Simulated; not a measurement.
Worked example: self-consistent single point of AuBr (P6_3/mmc, 8 atoms in the cell) in the unnamed code

Level of theory: revPBE, default PAW files made with PBE (plane waves; the unnamed code).

Input:

Input for the unnamed code:
```yaml
crystal:
  lattice:
    - [3.908187, 0.000000, 0.000000]
    - [-1.954093, 3.384589, 0.000000]
    - [0.000000, 0.000000, 16.879182]
  atoms:
    - { symbol: Au, position_ang: [-0.000002, 2.256394, 2.886340] }
    - { symbol: Au, position_ang: [1.954096, 1.128195, 11.325931] }
    - { symbol: Au, position_ang: [1.954096, 1.128195, 13.992842] }
    - { symbol: Au, position_ang: [-0.000002, 2.256394, 5.553251] }
    - { symbol: Br, position_ang: [-0.000002, 2.256394, 10.154516] }
    - { symbol: Br, position_ang: [1.954096, 1.128195, 1.714925] }
    - { symbol: Br, position_ang: [1.954096, 1.128195, 6.724666] }
    - { symbol: Br, position_ang: [-0.000002, 2.256394, 15.164257] }
basis:
  ecutwfc: 420.0 eV
kpoints:
  mp_grid:
    grid: [8, 8, 2]
hamiltonian:
  xc: revpbe
  pseudopotentials:
    kind: paw
scf:
  occupations:
    method: gaussian
    width: 0.1 eV
output:
  forces: true
  eigenvalues: true
  stress: true
```

Output, abridged:

```
WARN the atoms were moved onto the symmetric positions of the space group found under crystal.symmetry.tolerance 1.0e-5 (fractional …
WARN dft: RAYON_NUM_THREADS=1 ignored (pool sized by the plan → 1); use --threads N
Pseudopotentials: kind: paw
Pseudopotential: Au, paw, valence charge 19
Pseudopotential: Br, paw, valence charge 7
Crystal: 8 atoms, lattice volume = 223.271 Å³
Basis set: ecut = 420 eV, 4365 PW (Γ), exchange–correlation on 54×54×240 points (8 copies of the dense FFT grid, shifted against one another)
Bands: 63, of which v1, the nominal top of the filled ones, is band 52 counted from 1 (51 counted from 0)
Symmetry: 24 space group operations
Space group: P63/mmc (ITA 194), of the structure as read, at distance tolerance 6.1e-5 Å
k-points: 20 of 128
PAW frozen core: Au, regenerated for the run's functional, and the local potential with it
PAW frozen core: Br, regenerated for the run's functional, and the local potential with it
Initial density: superposition of atomic densities (neutral atoms: chi_scale 0, normalization atom), corrected by the library's trained network
Initial wavefunctions: pseudopotential atomic-orbital guess
Eigensolver: davidson
Functional: x = revpbe(κ = 1.245, μ = 0.2195149727645171), c = pbe(β = 0.06672455060314922)
SCF iter   1: F=—  HF=-63785.243471 eV  |F-HF|=—  |Δ(HF+E_count)|=         —  Δρ=1.05e-2  dr2=2.96e-1  ethr=1.77e-3  ⟨swp⟩=6.7  Hψ=5178  notcnv=0  defer=50
all-band conjugate gradients solve this SCF's bands
preconditioner: auto → LDOS
SCF iter   2: F=—  HF=-63785.204488 eV  |F-HF|=—  |Δ(HF+E_count)|=   3.90e-2  Δρ=6.54e-3  dr2=8.48e-2  ethr=2.84e-4  ⟨swp⟩=3.0  Hψ=2513  notcnv=0  defer=93
SCF iter   3: F=—  HF=-63785.182474 eV  |F-HF|=—  |Δ(HF+E_count)|=   2.20e-2  Δρ=1.76e-3  dr2=9.43e-3  ethr=8.15e-5  ⟨swp⟩=2.0  Hψ=2244  notcnv=0  defer=93
SCF iter   4: F=—  HF=-63785.180485 eV  |F-HF|=—  |Δ(HF+E_count)|=   1.99e-3  Δρ=4.44e-4  dr2=1.63e-3  ethr=9.06e-6  ⟨swp⟩=2.0  Hψ=1811  notcnv=0  defer=93
SCF iter   5: F=—  HF=-63785.180209 eV  |F-HF|=—  |Δ(HF+E_count)|=   2.77e-4  Δρ=1.17e-4  dr2=3.57e-5  ethr=1.57e-6  ⟨swp⟩=2.0  Hψ=1800  notcnv=0  defer=93
SCF iter   6: F=—  HF=-63785.180344 eV  |F-HF|=—  |Δ(HF+E_count)|=   1.35e-4  Δρ=2.27e-5  dr2=1.34e-6  ethr=3.43e-8  ⟨swp⟩=2.0  Hψ=1859  notcnv=0  defer=93
SCF iter   7: F=-63785.180345 eV  HF=-63785.180345 eV  |F-HF|=2.75e-8  |Δ(HF+E_count)|=   1.21e-6  Δρ=4.84e-6  dr2=8.82e-8  ethr=9.62e-11  ⟨swp⟩=11.6  Hψ=7412  notcnv=0
SCF 1 converged in 7 iterations: F = -63785.180345 eV  dr2 = 8.82e-8
SCF converged after 7 iterations
Free energy (F): -63785.180345 eV
Harris-Foulkes:  -63785.180345 eV  (|F-HF|=2.75e-8)
Internal energy: -63785.167938 eV  (E = F + TS)
E sigma→0 (E₀):  -63785.174142 eV
Entropy (-TS):   -0.012408 eV (-1.551 meV/atom)
Fermi energy:    7.725903 eV
--- Per-component energies (eV) ---
  E_band       = -1718.467290
  E_kinetic    = 2966.443918
  E_local      = -15079.104079  (includes V_loc(G=0)·N_el)
  E_nonlocal   = 583.853111
  E_hartree    = 6409.375440
  E_xc         = -1968.182085
  E_vxc        = -1508.191722  (∫ρ·V_xc dr)
  E_paw        = -47877.212477  (= ΣΔE_a)
  E_vpaw       = -1500.226395  (= ΣTr[D̂ρ^β])
  E_aug_tail   = 0.005963  (compensation charges beyond the density's cutoff)
  E_ewald      = -8820.040444
  E_core_change = -0.307286  (= ΣΔE_core)
  E_smearing   = -0.012408  (= −TS)
  E_closure    = 0.000000  (closes the sum)
  Σ components = -63785.180345   (vs F -63785.180345, Δ=0.00e0)
--- Forces (eV/Å), atoms counted from 1 ---
  atom   1  Au    -0.00000000    -0.00000000    -0.06403440
  atom   2  Au     0.00000000     0.00000000    -0.06403440
  atom   3  Au     0.00000000     0.00000000     0.06403440
  atom   4  Au    -0.00000000    -0.00000000     0.06403440
  atom   5  Br     0.00000000     0.00000000    -0.66498076
  atom   6  Br    -0.00000000    -0.00000000    -0.66498076
  atom   7  Br    -0.00000000    -0.00000000     0.66498076
  atom   8  Br     0.00000000     0.00000000     0.66498076
  max |Σ_I F_I| component: 2.22e-16 eV/Å
--- Stress (GPa, compression-positive) ---
       12.298811       0.000000       0.000000
        0.000000      12.298811       0.000000
        0.000000       0.000000       6.205764
  P = ⅓ Tr σ = 10.2678 GPa (102.678 kbar)
  The stress holds the Pulay correction. Without it, at fixed plane waves, as pw.x and ABINIT print it: P = 10.2400 GPa
--- Band table (eV; the first three rows and the last of 20) ---
  k-point 0: bands = ["-96.6670", "-96.6670", "-96.6602", "-96.6602", "-48.3205", "-48.3205", "-48.1862", "-48.1862", "-48.1862", "-48.1862", "-48.1778", "-48.1778", "-48.1733", "-48.1733", "-48.1733", "-48.1733", "-8.3104", "-8.2861", "-8.2143", [...]
  k-point 1: bands = ["-96.6670", "-96.6670", "-96.6602", "-96.6602", "-48.3205", "-48.3205", "-48.1863", "-48.1863", "-48.1863", "-48.1863", "-48.1778", "-48.1778", "-48.1733", "-48.1733", "-48.1733", "-48.1733", "-8.2998", "-8.2998", "-8.2000", [...]
  k-point 2: bands = ["-96.6670", "-96.6670", "-96.6602", "-96.6602", "-48.3204", "-48.3204", "-48.1868", "-48.1867", "-48.1864", "-48.1864", "-48.1778", "-48.1778", "-48.1738", "-48.1738", "-48.1735", "-48.1735", "-8.2591", "-8.2370", "-8.1683", [...]
  k-point 19: bands = ["-96.6670", "-96.6670", "-96.6601", "-96.6601", "-48.3200", "-48.3200", "-48.1891", "-48.1891", "-48.1881", "-48.1881", "-48.1775", "-48.1775", "-48.1761", "-48.1761", "-48.1751", "-48.1751", "-7.8847", "-7.8847", "-7.8692", [...]
```

The run converged in 7 iterations.

The starting cell was generated: these elements placed on a structure prototype, without a prior relaxation; it need not be a known phase or ordering of this composition. Spin-orbit coupling is off. With a pressure of about 10 GPa the cell is away from its equilibrium volume at this level. The unnamed code's pressure includes its estimate of the finite-basis (Pulay) stress. The run gives no clean gap (levels at the Fermi energy touch, overlap or are partly filled at this smearing), which alone does not show that the compound is a metal.
